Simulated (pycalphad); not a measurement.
## Effect of Zr content in Al-Zr

Source of the numbers: pycalphad with the COST 507 light-alloy database (1999); pressure 1 atm. These are 1990s assessments: newer ones move some temperatures and phases. Amounts are mole fractions of atoms.

```json
[
 {"alloy": "Al-2.23Zr (wt.%)", "liquidus (°C)": "1001", "first solid": "AL3ZR", "solidus (°C)": "661", "phases at 617 °C": "fcc 0.98, AL3ZR 0.02"},
 {"alloy": "Al-3.302Zr (wt.%)", "liquidus (°C)": "(withheld)", "first solid": "AL3ZR", "solidus (°C)": "661", "phases at 617 °C": "(withheld)"},
 {"alloy": "Al-4.39Zr (wt.%)", "liquidus (°C)": "1108", "first solid": "AL3ZR", "solidus (°C)": "661", "phases at 617 °C": "fcc 0.95, AL3ZR 0.05"},
 {"alloy": "Al-8.518Zr (wt.%)", "liquidus (°C)": "1228", "first solid": "AL3ZR", "solidus (°C)": "661", "phases at 617 °C": "fcc 0.89, AL3ZR 0.11"}
]
```

Problem. Fill in the missing entries.

Solution. 
- Al-3.302Zr (wt.%), liquidus (°C): 1061
- Al-3.302Zr (wt.%), phases at 617 °C: fcc 0.96, AL3ZR 0.04

Database names, with the compositions (at.%) that they take in these runs: AL3ZR: Al 75 Zr 25.
